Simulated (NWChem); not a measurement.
Two isomers of C$_{2}$H$_{3}$ClN$_{2}$Si, each optimised at PBE0/def2-SVP with NWChem. Flexible species stand in one conformer each, which need not be the lowest. 

A: N#C/N=C\[SiH2]Cl
B: C1C=N[SiH](Cl)N=1

**Question.** Which is lower in energy, by how much, and how do their other properties compare?

**Answer.** B is lower by 34.4 kcal/mol in electronic energy; with zero-point energies, B − A = -31.3 kcal/mol.
```json
[
 {"": "highest occupied level (eV)", "A": "-8.19", "B": "-7.95"},
 {"": "orbital gap (eV)", "A": "5.27", "B": "5.28"},
 {"": "dipole (D)", "A": "2.97", "B": "2.11"},
 {"": "highest harmonic frequency (cm⁻¹)", "A": "3122", "B": "3118"},
 {"": "zero-point energy (kcal/mol)", "A": "30.5", "B": "33.6"}
]
```
